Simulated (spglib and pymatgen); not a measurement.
```
NaSc(WO4)2
1.0
   10.19348     0.00000     0.00000
    0.00000     5.87701     0.00000
   -0.12971     0.00000     5.15130
Na Sc W O
2 2 4 16
Direct
  0.50000   0.32949   0.75000
  0.50000   0.67051   0.25000
  0.00000   0.32809   0.75000
  0.00000   0.67191   0.25000
  0.23880   0.17106   0.25246
  0.76120   0.82894   0.74754
  0.76120   0.17106   0.24754
  0.23880   0.82894   0.75246
  0.35475   0.63140   0.87974
  0.64525   0.36860   0.12026
  0.64525   0.63140   0.62026
  0.35475   0.36860   0.37974
  0.32889   0.09749   0.93955
  0.67111   0.90251   0.06045
  0.67111   0.09749   0.56045
  0.32889   0.90251   0.43955
  0.12856   0.11699   0.56171
  0.87144   0.88301   0.43829
  0.87144   0.11699   0.93829
  0.12856   0.88301   0.06171
  0.11074   0.62854   0.59995
  0.88926   0.37146   0.40005
  0.88926   0.62854   0.90005
  0.11074   0.37146   0.09995
```

Problem. Determine the space group and list the independent atoms.

Solution. Monoclinic, point group 2/m, Pearson symbol mP24; the primitive cell holds 24 atoms. Sites, in one of the equivalent choices of origin:

Space group P2/c (No. 13); a = 10.1935 Å, b = 5.8770 Å, c = 5.1529 Å, α = γ = 90.00°, β = 91.44°

```json
[
 {"atom": "Na", "site": "2f", "symmetry": "2", "x": "0.5000", "y": "0.6705", "z": "0.2500"},
 {"atom": "Sc", "site": "2e", "symmetry": "2", "x": "0.0000", "y": "0.6719", "z": "0.2500"},
 {"atom": "W", "site": "4g", "symmetry": "1", "x": "0.2388", "y": "0.1711", "z": "0.2525"},
 {"atom": "O", "site": "4g", "symmetry": "1", "x": "0.3548", "y": "0.3686", "z": "0.3797"},
 {"atom": "O", "site": "4g", "symmetry": "1", "x": "0.6711", "y": "0.0975", "z": "0.5605"},
 {"atom": "O", "site": "4g", "symmetry": "1", "x": "0.1286", "y": "0.1170", "z": "0.5617"},
 {"atom": "O", "site": "4g", "symmetry": "1", "x": "0.1107", "y": "0.3715", "z": "0.0999"}
]
```

Structure: Materials Project mp-1210161, relaxed with DFT. Analysis: spglib and pymatgen, 0.01 Å.
